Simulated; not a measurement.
# Convergence study of the k-point mesh for MgI2 (P3m1, 3 atoms in the cell)

```xyz
3
Lattice="2.0854 -3.6120 0.0000 2.0854 3.6120 0.0000 0.0000 0.0000 6.8943" Properties=species:S:1:pos:R:3 pbc="T T T"
Mg     0.0000     0.0000     0.0500
I      2.0854     1.2040     1.6684
I      2.0854    -1.2040     5.2259
```

Method: PBE (plane waves, PAW).

Base settings: basis.ecutwfc = 30.9 Ry; kpoints.mp_grid.grid = 7 7 4; hamiltonian.xc = pbe; hamiltonian.pseudopotentials = {kind: paw} (the program's default PAW files); scf.occupations.method = fermi_dirac; scf.occupations.width = 0.0007 Ry.

The second cell is the first with its lattice scaled by 0.98.

Only quantities that move along the ladder and can be compared are tabulated.

The count of work is k-points × plane waves × bands × iterations; it is no time. Core times come from one kind of shared machine, to one figure; runs under 30 s give none.

The starting cell has typed, rounded lattice constants, without a prior relaxation at this level. Its lattice was rescaled by up to half a per cent. One atom was moved a little off its site on purpose. Spin-orbit coupling is off. The program's pressure includes its estimate of the finite-basis (Pulay) stress.

Steps (kpoints.mp_grid.grid): 2 2 1; 3 3 2; 4 4 2; 4 4 3; 5 5 3; 6 6 3; 7 7 4; 8 8 4; 9 9 5; 10 10 5; 11 11 6; 12 12 6; 13 13 7; 15 15 8; 16 16 9; 18 18 10; 20 20 11.

Problem. What is the coarsest kpoints.mp_grid.grid that holds the energy of the compressed cell less the first within 1 meV/atom of the last step, with all finer ones?

Solution. 5 5 3, at 0.028 of the last step's count of work; the step before is off by 1.8 meV/atom.

Problem. What is the coarsest kpoints.mp_grid.grid that holds the forces within 0.005 eV/Å of the last step, with all finer ones?

Solution. 5 5 3, at 0.028 of the last step's count of work; the step before is off by 0.008 eV/Å.

| kpoints.mp_grid.grid | free energy less the last step's (meV/atom) | energy of the compressed cell less the first (meV/atom) | pressure (GPa) | largest difference of a force vector from the last step's (eV/Å) | gap on the mesh (eV) | count of work / last | core time / last (rough) |
|---|---|---|---|---|---|---|---|
| 2 2 1 | 268.28 | 54.17 | 3.09 | 0.026 | 3.548 | 0.0047 | – |
| 3 3 2 | 43.24 | 32.25 | 1.45 | 0.027 | 3.638 | 0.014 | – |
| 4 4 2 | 7.65 | 26.21 | 1.02 | 0.007 | 3.524 | 0.019 | – |
| 4 4 3 | 7.66 | 26.31 | 1.02 | 0.008 | 3.497 | 0.021 | – |
| 5 5 3 | 1.64 | 25.00 | 0.93 | 0.003 | 3.561 | 0.028 | – |
| 6 6 3 | 0.46 | 24.70 | 0.91 | 0.001 | 3.501 | 0.040 | – |
| 7 7 4 | 0.08 | 24.58 | 0.90 | 0.000 | 3.529 | 0.065 | – |
| 8 8 4 | 0.02 | 24.56 | 0.90 | 0.000 | 3.517 | 0.082 | – |
| 9 9 5 | 0.01 | 24.55 | 0.90 | 0.000 | 3.515 | 0.12 | – |
| 10 10 5 | 0.00 | 24.55 | 0.90 | 0.000 | 3.512 | 0.14 | – |
| 11 11 6 | 0.00 | 24.55 | 0.90 | 0.000 | 3.487 | 0.20 | – |
| 12 12 6 | 0.00 | 24.55 | 0.90 | 0.000 | 3.501 | 0.23 | – |
| 13 13 7 | 0.00 | 24.55 | 0.90 | 0.000 | 3.489 | 0.29 | – |
| 15 15 8 | 0.00 | 24.55 | 0.90 | 0.000 | 3.493 | 0.45 | 0.4 |
| 16 16 9 | 0.00 | 24.55 | 0.90 | 0.000 | 3.500 | 0.55 | 0.5 |
| 18 18 10 | 0.00 | 24.55 | 0.90 | 0.000 | 3.495 | 0.77 | 0.7 |
| 20 20 11 | 0.00 | 24.55 | 0.90 | 0.000 | 3.496 | 1.0 | 1 |

The energy difference between the two cells stays within 1 meV/atom of the last step's from 5 5 3 on, the total only from 6 6 3 on: much of the error is common to both cells and cancels.

Two neighbours can agree and both be off: 4 4 2 and 4 4 3 differ by 0.01 meV/atom in the free energy, yet lie about 7.7 meV/atom from the last step.

The gap on the mesh jumps up and down from mesh to mesh; it is no smooth measure of convergence.

Keys are those of the program.
